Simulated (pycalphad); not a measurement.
CALPHAD calculation (pycalphad, COST 507 light-alloy database (1999)), 1 atm. No gas phase is included, though pure Zn would boil below 1250 K. The data set is of 1999 and partly superseded. Phase fractions are per mole of atoms.

Question: Give the equilibrium state of Cu-23.71Zn (wt.%) at 1250 K.

Answer: liquid, fraction 0.737, with 24.9 Zn wt.%; fcc, fraction 0.263, with 20.4 Zn wt.%.
